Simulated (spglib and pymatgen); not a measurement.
Space group P2₁/c (No. 14); a = 6.683 Å, b = 19.347 Å, c = 10.335 Å, α = 90.00°, β = 115.01°, γ = 90.00°

| atom | site | symmetry | x | y | z |
|---|---|---|---|---|---|
| Cs | 4e | 1 | 0.0425 | 0.6901 | 0.0477 |
| Re | 4e | 1 | 0.7859 | 0.0047 | 0.0704 |
| Re | 4e | 1 | 0.1714 | 0.9409 | 0.1517 |
| Re | 4e | 1 | 0.1409 | 0.0785 | 0.1083 |
| Se | 4e | 1 | 0.0953 | 0.0227 | 0.3190 |
| Se | 4e | 1 | 0.1787 | 0.3750 | 0.3887 |
| Se | 4e | 1 | 0.7631 | 0.1344 | 0.0292 |
| Se | 4e | 1 | 0.5109 | 0.0149 | 0.1969 |
| Br | 4e | 1 | 0.6014 | 0.3577 | 0.1413 |
| Br | 4e | 1 | 0.3213 | 0.1909 | 0.2496 |

### Question
Generate every atomic position in the conventional cell.

### Answer
40 atoms, in fractional coordinates:

```json
[
 {"atom": "Cs", "x": "0.0425", "y": "0.6901", "z": "0.0477"},
 {"atom": "Cs", "x": "0.0425", "y": "0.8099", "z": "0.5477"},
 {"atom": "Cs", "x": "0.9575", "y": "0.1901", "z": "0.4523"},
 {"atom": "Cs", "x": "0.9575", "y": "0.3099", "z": "0.9523"},
 {"atom": "Re", "x": "0.2141", "y": "0.5047", "z": "0.4296"},
 {"atom": "Re", "x": "0.2141", "y": "0.9953", "z": "0.9296"},
 {"atom": "Re", "x": "0.7859", "y": "0.0047", "z": "0.0704"},
 {"atom": "Re", "x": "0.7859", "y": "0.4953", "z": "0.5704"},
 {"atom": "Re", "x": "0.1714", "y": "0.5591", "z": "0.6517"},
 {"atom": "Re", "x": "0.1714", "y": "0.9409", "z": "0.1517"},
 {"atom": "Re", "x": "0.8286", "y": "0.0591", "z": "0.8483"},
 {"atom": "Re", "x": "0.8286", "y": "0.4409", "z": "0.3483"},
 {"atom": "Re", "x": "0.1409", "y": "0.0785", "z": "0.1083"},
 {"atom": "Re", "x": "0.1409", "y": "0.4215", "z": "0.6083"},
 {"atom": "Re", "x": "0.8591", "y": "0.5785", "z": "0.3917"},
 {"atom": "Re", "x": "0.8591", "y": "0.9215", "z": "0.8917"},
 {"atom": "Se", "x": "0.0953", "y": "0.0227", "z": "0.3190"},
 {"atom": "Se", "x": "0.0953", "y": "0.4773", "z": "0.8190"},
 {"atom": "Se", "x": "0.9047", "y": "0.5227", "z": "0.1810"},
 {"atom": "Se", "x": "0.9047", "y": "0.9773", "z": "0.6810"},
 {"atom": "Se", "x": "0.1787", "y": "0.1250", "z": "0.8887"},
 {"atom": "Se", "x": "0.1787", "y": "0.3750", "z": "0.3887"},
 {"atom": "Se", "x": "0.8213", "y": "0.6250", "z": "0.6113"},
 {"atom": "Se", "x": "0.8213", "y": "0.8750", "z": "0.1113"},
 {"atom": "Se", "x": "0.2369", "y": "0.6344", "z": "0.4708"},
 {"atom": "Se", "x": "0.2369", "y": "0.8656", "z": "0.9708"},
 {"atom": "Se", "x": "0.7631", "y": "0.1344", "z": "0.0292"},
 {"atom": "Se", "x": "0.7631", "y": "0.3656", "z": "0.5292"},
 {"atom": "Se", "x": "0.4891", "y": "0.5149", "z": "0.3031"},
 {"atom": "Se", "x": "0.4891", "y": "0.9851", "z": "0.8031"},
 {"atom": "Se", "x": "0.5109", "y": "0.0149", "z": "0.1969"},
 {"atom": "Se", "x": "0.5109", "y": "0.4851", "z": "0.6969"},
 {"atom": "Br", "x": "0.3986", "y": "0.6423", "z": "0.8587"},
 {"atom": "Br", "x": "0.3986", "y": "0.8577", "z": "0.3587"},
 {"atom": "Br", "x": "0.6014", "y": "0.1423", "z": "0.6413"},
 {"atom": "Br", "x": "0.6014", "y": "0.3577", "z": "0.1413"},
 {"atom": "Br", "x": "0.3213", "y": "0.1909", "z": "0.2496"},
 {"atom": "Br", "x": "0.3213", "y": "0.3091", "z": "0.7496"},
 {"atom": "Br", "x": "0.6787", "y": "0.6909", "z": "0.2504"},
 {"atom": "Br", "x": "0.6787", "y": "0.8091", "z": "0.7504"}
]
```

The structure is the DFT-relaxed one (GGA, GGA+U or r2SCAN) of Materials Project entry mp-1202357. Worked out with spglib and pymatgen to 0.01 Å.
